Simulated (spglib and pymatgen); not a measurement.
Space group I4/mmm (No. 139); a = b = 4.055 Å, c = 24.758 Å, α = β = γ = 90.00°

```csv
atom,site,symmetry,x,y,z
Eu,4e,4mm,0.0000,0.0000,0.3511
Cu,8g,2mm.,0.0000,0.5000,0.0525
Cu,4d,-4m2,0.0000,0.5000,0.2500
P,2b,4/mmm,0.0000,0.0000,0.5000
P,4e,4mm,0.0000,0.0000,0.1051
P,4e,4mm,0.0000,0.0000,0.1977
```

### Question
What layers does a cut along (101) meet, and what is the surface unit cell?

### Answer
Surface mesh 4.055 Å × 12.707 Å, angle 99.2°, area 50.86 Å². The stacking repeats (up to a lateral shift) every 4.001 Å. Layers (atoms within 0.1 Å grouped), per mesh:

| layer | height (Å) | atoms | gap to next (Å) |
|---|---|---|---|
| 1 | 0.00 | Cu | 0.21 |
| 2 | 0.21 | P | 0.37 |
| 3 | 0.58 | P | 0.21 |
| 4 | 0.79 | Cu | 0.40 |
| 5 | 1.19 | Eu | 0.39 |
| 6 | 1.58 | Cu | 0.21 |
| 7 | 1.79 | P | 0.21 |
| 8 | 2.00 | Cu | 0.39 |
| 9 | 2.39 | Eu | 0.40 |
| 10 | 2.79 | Cu | 0.21 |
| 11 | 3.00 | P | 0.37 |
| 12 | 3.37 | P | 0.21 |
| 13 | 3.58 | Cu | 0.42 |

Structure: Materials Project mp-1103514, relaxed with DFT. Worked out with spglib and pymatgen to 0.01 Å.
